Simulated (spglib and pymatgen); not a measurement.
## ZrZn(SO4)3 in R3c

Space group R3c, hexagonal axes (No. 161); a = b = 8.848 Å, c = 22.730 Å, α = β = 90.00°, γ = 120.00°

```json
[
 {"atom": "Zr", "site": "6a", "symmetry": "3.", "x": "0.0000", "y": "0.0000", "z": "0.1443"},
 {"atom": "Zn", "site": "6a", "symmetry": "3.", "x": "0.0000", "y": "0.0000", "z": "0.3532"},
 {"atom": "S", "site": "18b", "symmetry": "1", "x": "0.2935", "y": "0.0067", "z": "0.2511"},
 {"atom": "O", "site": "18b", "symmetry": "1", "x": "0.2108", "y": "0.0303", "z": "0.3030"},
 {"atom": "O", "site": "18b", "symmetry": "1", "x": "0.0311", "y": "0.2096", "z": "0.1975"},
 {"atom": "O", "site": "18b", "symmetry": "1", "x": "0.1770", "y": "0.2001", "z": "0.4079"},
 {"atom": "O", "site": "18b", "symmetry": "1", "x": "0.2033", "y": "0.1775", "z": "0.0914"}
]
```

**Question.** How many optical modes are there at Γ, of which symmetry, and which show in IR and Raman spectra?

**Answer.** Point group 3m, 34 atoms in the primitive cell, 102 modes. Γ = 17A1 + 17A2 + 34E. Acoustic: A1 + E. IR active: 16A1 + 33E. Raman active: 16A1 + 33E. Silent: 17A2. (Labels as in phonopy's character tables, standard setting.)

**Question.** State what symmetry allows for the dielectric, piezoelectric and elastic tensors.

**Answer.** 
```
Property                                                                                               Value
------------------------  ----------------------------------------------------------------------------------
Point group                                                                                               3m
Centre of inversion                                                                                       no
Chiral (Sohncke) group                                                                                    no
Spontaneous polarisation                                                               allowed, components z
Dielectric tensor                                                      2 independent; non-zero ε11, ε22, ε33
Piezoelectric tensor                          4 independent; non-zero d15, d16, d21, d22, d24, d31, d32, d33
Elastic tensor            6 independent; non-zero C11, C12, C13, C14, C22, C23, C24, C33, C44, C55, C56, C66
```

(Cartesian frame: a along x, b in the xy plane; Voigt indices.)

Structure: Materials Project mp-2713859, relaxed with DFT. Analysis: spglib and pymatgen, 0.01 Å.
